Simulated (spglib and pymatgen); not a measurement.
The cell below is in an arbitrary setting: basis, origin, orientation and order of atoms are not standard.

```cif
data_O26V12
_chemical_formula_sum 'O26 V12'
_space_group_name_H-M_alt 'P 1'
_space_group_IT_number 1
_cell_length_a 10.92464
_cell_length_b 12.73445
_cell_length_c 17.73046
_cell_angle_alpha 145.306
_cell_angle_beta 126.282
_cell_angle_gamma 86.135
loop_
_space_group_symop_operation_xyz
  'x, y, z'
loop_
_atom_site_label
_atom_site_type_symbol
_atom_site_fract_x
_atom_site_fract_y
_atom_site_fract_z
_atom_site_occupancy
O1 O 0.68502 0.71205 0.36529 1
O2 O 0.23852 0.91645 0.50709 1
O3 O 0.80562 0.27325 0.28739 1
O4 O 0.99122 0.83485 0.67139 1
O5 O 0.23572 0.41365 0.50429 1
O6 O 0.74392 0.75325 0.83569 1
O7 O 0.88402 0.31205 0.76249 1
O8 O 0.29742 0.95765 0.97749 1
O9 O 0.05122 0.86395 0.14019 1
O10 O 0.74672 0.25605 0.83849 1
O11 O 0.16082 0.88045 0.03939 1
O12 O 0.31842 0.47865 0.99849 1
O13 O 0.37112 0.48265 0.43769 1
O14 O 0.05182 0.36455 0.14079 1
O15 O 0.93062 0.30515 0.20199 1
O16 O 0.61132 0.18705 0.90509 1
O17 O 0.82162 0.78925 0.30339 1
O18 O 0.09842 0.35765 0.58029 1
O19 O 0.60812 0.68385 0.90189 1
O20 O 0.17682 0.39645 0.05539 1
O21 O 0.93122 0.80575 0.20259 1
O22 O 0.87062 0.79865 0.74909 1
O23 O 0.11182 0.87105 0.59369 1
O24 O 0.66402 0.19105 0.34429 1
O25 O 0.99122 0.33485 0.67139 1
O26 O 0.37432 0.98585 0.44089 1
V1 V 0.20762 0.63245 0.25419 1
V2 V 0.10682 0.60255 0.79049 1
V3 V 0.90652 0.52755 0.95089 1
V4 V 0.90232 0.02335 0.94669 1
V5 V 0.17282 0.16855 0.85649 1
V6 V 0.07592 0.14215 0.39189 1
V7 V 0.77482 0.03725 0.08859 1
V8 V 0.80962 0.50115 0.48629 1
V9 V 0.77802 0.54045 0.09179 1
V10 V 0.87562 0.06715 0.55229 1
V11 V 0.20442 0.12925 0.25099 1
V12 V 0.08012 0.64635 0.39609 1
```

Problem. Determine the space group and list the independent atoms.

Solution. Monoclinic, point group 2/m, Pearson symbol mP38; the primitive cell holds 38 atoms. Sites, in one of the equivalent choices of origin:

Space group P2₁/c (No. 14); a = 10.259 Å, b = 3.755 Å, c = 12.168 Å, α = γ = 90.00°, β = 100.84°

```csv
atom,site,symmetry,x,y,z
V,4e,1,0.0035,0.4670,0.1486
V,4e,1,0.6358,0.4979,0.0868
V,4e,1,0.3664,0.4984,0.2148
O,4e,1,0.0001,0.9895,0.1833
O,4e,1,0.3864,0.4984,0.3815
O,4e,1,0.5884,0.4986,0.2459
O,2c,-1,0.0000,0.0000,0.5000
O,4e,1,0.8017,0.4933,0.1139
O,4e,1,0.1984,0.4920,0.1776
O,4e,1,0.4088,0.0003,0.5603
```

Structure: Materials Project mp-1201338, relaxed with DFT. (spglib and pymatgen; tolerance 0.01 Å.)
